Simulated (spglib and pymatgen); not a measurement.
TaSiAs: one structure

```cif
data_As2Si2Ta2
_chemical_formula_sum 'Ta2 Si2 As2'
_space_group_name_H-M_alt 'P4/nmm :1'
_space_group_IT_number 129
_space_group_name_Hall 'P 4ab 2ab -1ab'
_cell_length_a 3.50538
_cell_length_b 3.50538
_cell_length_c 7.86649
_cell_angle_alpha 90.000
_cell_angle_beta 90.000
_cell_angle_gamma 90.000
loop_
_space_group_symop_operation_xyz
  'x, y, z'
  '-y+1/2, x+1/2, z'
  '-x, -y, z'
  'y+1/2, -x+1/2, z'
  'x+1/2, -y+1/2, -z'
  '-y, -x, -z'
  '-x+1/2, y+1/2, -z'
  'y, x, -z'
  '-x+1/2, -y+1/2, -z'
  'y, -x, -z'
  'x+1/2, y+1/2, -z'
  '-y, x, -z'
  '-x, y, z'
  'y+1/2, x+1/2, z'
  'x, -y, z'
  '-y+1/2, -x+1/2, z'
loop_
_atom_site_label
_atom_site_type_symbol
_atom_site_symmetry_multiplicity
_atom_site_Wyckoff_symbol
_atom_site_fract_x
_atom_site_fract_y
_atom_site_fract_z
_atom_site_occupancy
Ta1 Ta 2 c 0.50000 0.00000 0.25497 1
Si1 Si 2 a 0.00000 0.00000 0.00000 1
As1 As 2 c 0.00000 0.50000 0.38815 1
```

**Question.** Compute the powder pattern for Cu Kα1 radiation (λ = 1.54056 Å).

**Answer.** Simulated powder pattern, Cu Kα1, λ = 1.54056 Å (kinematic, ideal powder, no thermal factors, no anomalous dispersion; the 30 strongest lines at most, above 1 %, up to 2θ = 90°):

```tsv
2θ (°)	d (Å)	I/Imax (%)	hkl
11.24	7.866	12	(001)
22.59	3.933	40	(002)
27.84	3.202	88	(101)
34.17	2.622	5.6	(003)
34.24	2.617	13	(102)
36.21	2.479	70	(110)
38.03	2.364	20	(111)
43.04	2.100	100	(103)
43.10	2.097	63	(112)
46.12	1.967	6.3	(004)
52.14	1.753	39	(200)
53.37	1.715	2.0	(104)
57.52	1.601	14	(202)
60.00	1.541	4.3	(114)
60.14	1.537	22	(211)
63.82	1.457	3.6	(203)
63.87	1.456	4.1	(212)
64.91	1.435	21	(105)
69.85	1.346	49	(213)
71.96	1.311	3.2	(006)
72.13	1.308	7.0	(204)
76.86	1.239	12	(220)
77.70	1.228	3.0	(106)
81.33	1.182	5.5	(222)
83.31	1.159	15	(116)
83.59	1.156	4.6	(301)
86.86	1.120	1.6	(223)
87.84	1.110	20	(215)
88.04	1.108	12	(310)
89.14	1.098	3.5	(311)
```

The structure is the DFT-relaxed one (GGA, GGA+U or r2SCAN) of Materials Project entry mp-5031. Worked out with spglib and pymatgen to 0.01 Å.
